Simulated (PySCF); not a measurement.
Gas-phase reaction: 2 SnS + 5 H2 ⇌ 2 SnH4 + 2 SH

Method: PySCF energies (xtb for GFN2) plus ideal-gas RRHO corrections (1 bar). † marks an energy on the PBE0/def2-TZVP geometry and frequencies; other levels use their own. CCSD(T) freezes the core. Open shells (unrestricted): SH (multiplicity 2); the rest are closed-shell singlets. GFN2 has no spin-polarisation term. Spin-orbit splitting is ignored; it lowers the true energy and changes the entropy of SH. Sn: scalar-relativistic def2 core potential, no spin-orbit coupling. CCSD(T) isn't extrapolated to the basis-set limit. Warning, large T1 diagnostic: SnS (CCSD(T)/def2-TZVPP†).

```csv
level,"ΔH°(298 K), kJ"
BLYP/def2-TZVP†,443
CCSD(T)/def2-TZVPP†,[?]
GFN2-xTB,340
HF/def2-TZVP†,[?]
M06-2X/def2-TZVP†,[?]
PBE0/def2-QZVP†,316
PBE0/def2-TZVP,319
LDA/def2-TZVP†,[?]
ωB97X-V/def2-TZVP†,280
```

### Question
Complete the blanks.

### Answer

- CCSD(T)/def2-TZVPP†, ΔH°(298 K), kJ: 328
- HF/def2-TZVP†, ΔH°(298 K), kJ: 151
- M06-2X/def2-TZVP†, ΔH°(298 K), kJ: 379
- LDA/def2-TZVP†, ΔH°(298 K), kJ: 321
